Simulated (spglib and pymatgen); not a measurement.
This cell was written in a non-standard basis with a shifted origin.

```
Ti3In
1.0
    5.90294     0.00000     0.00000
   -2.95147     5.11210     0.00000
   -5.90294     0.00000     4.77396
In Ti
2 6
Direct
  0.49331   0.88029   0.82028
  0.32664   0.54696   0.32028
  0.82519   0.04841   0.32028
  0.99477   0.88320   0.82028
  0.32956   0.04841   0.32028
  0.49040   0.37883   0.82028
  0.99477   0.37883   0.82028
  0.82519   0.54404   0.32028
```

Determine the space group and list the independent atoms.

Hexagonal, point group 6/mmm, Pearson symbol hP8; the primitive cell holds 8 atoms. Sites, in one of the equivalent choices of origin:

Space group P6₃/mmc (No. 194); a = b = 5.9029 Å, c = 4.7740 Å, α = β = 90.00°, γ = 120.00°

```tsv
atom	site	symmetry	x	y	z
Ti	6h	mm2	0.1652	0.3304	0.2500
In	2d	-6m2	0.6667	0.3333	0.2500
```

Coordinates from mp-866046 of the Materials Project (computed, not measured). Analysis: spglib and pymatgen, 0.01 Å.
